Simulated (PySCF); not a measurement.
Gas-phase reaction: ZrO2 + 3 ZrCl4 + H2 + 2 OH ⇌ 4 ZrCl3OH

Computed with PySCF and rigid-rotor harmonic-oscillator thermochemistry at 1 bar. S°(298 K) at PBE0/def2-TZVP differs from the NASA 1993 table for ZrO2 (-6 J/mol/K); whether the harmonic model or the table's entry is off was not settled. † marks an energy on the PBE0/def2-TZVP geometry and frequencies; other levels use their own. Open shells (unrestricted): OH (multiplicity 2, electronic degeneracy 4); the rest are closed-shell singlets. Spin-orbit splitting is ignored; it lowers the true energy and changes the entropy of OH. Zr: scalar-relativistic def2 core potential, no spin-orbit coupling. ZrCl3OH: computed as isolated molecules; such fragments, hydroxides, amides, oligomers or adducts are transient or little studied in the gas. The harmonic model lacks anharmonicity and excited electronic states, which grow with temperature; levels with a mode under 35 cm⁻¹ are left out. Soft modes under 120 cm⁻¹ make the harmonic entropy rough for ZrCl4, ZrCl3OH.

ΔH° and ΔS° at 298 K: HF/def2-TZVP† -1126 kJ, -338 J/K; M06-2X/def2-TZVP† -1239 kJ, -338 J/K; PBE/def2-SVP -1230 kJ, -348 J/K; PBE0/def2-TZVP -1190 kJ, -338 J/K; LDA/def2-TZVP† -1358 kJ, -338 J/K.

Task: With the heat capacities included, give log10 K (1 bar) at 500, 800, 1800, 2000, 2500 K from HF/def2-TZVP†, M06-2X/def2-TZVP†, PBE/def2-SVP, PBE0/def2-TZVP, LDA/def2-TZVP†.

Result: 
```json
[
 {"T (K)": "500", "HF/def2-TZVP†": "100.1", "M06-2X/def2-TZVP†": "111.9", "PBE/def2-SVP": "110.4", "PBE0/def2-TZVP": "106.8", "LDA/def2-TZVP†": "124.3"},
 {"T (K)": "800", "HF/def2-TZVP†": "56.3", "M06-2X/def2-TZVP†": "63.6", "PBE/def2-SVP": "62.5", "PBE0/def2-TZVP": "60.4", "LDA/def2-TZVP†": "71.4"},
 {"T (K)": "1800", "HF/def2-TZVP†": "16.2", "M06-2X/def2-TZVP†": "19.5", "PBE/def2-SVP": "18.6", "PBE0/def2-TZVP": "18.1", "LDA/def2-TZVP†": "22.9"},
 {"T (K)": "2000", "HF/def2-TZVP†": "13.1", "M06-2X/def2-TZVP†": "16.0", "PBE/def2-SVP": "15.2", "PBE0/def2-TZVP": "14.7", "LDA/def2-TZVP†": "19.1"},
 {"T (K)": "2500", "HF/def2-TZVP†": "7.5", "M06-2X/def2-TZVP†": "9.8", "PBE/def2-SVP": "9.1", "PBE0/def2-TZVP": "8.8", "LDA/def2-TZVP†": "12.3"}
]
```
